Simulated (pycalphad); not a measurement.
Computed with pycalphad from the COST 507 light-alloy database (1999), at 1 atm. The database dates from 1999; later assessments differ in places, in temperatures and in the compounds included. Kinetics are ignored, which matters at the lower temperatures.

# Mg-0.52Al-11.58Cu (at.%): equilibrium cooling sequence

```
T (°C)          phases above             phases below
------  --------------------  -----------------------
539.4                 liquid             hcp + liquid
483.1           hcp + liquid     CUMG2 + hcp + liquid
481.2   CUMG2 + hcp + liquid  CUMG2 + hcp + LAVES_C15
```

Changes were sought between steps of 20 K, so a narrower field can be missed.

Database names, with the compositions (at.%) that they take in these runs: CUMG2: Mg 67 Cu 33; LAVES_C15: Cu 45-47 Mg 33 Al 19-22.
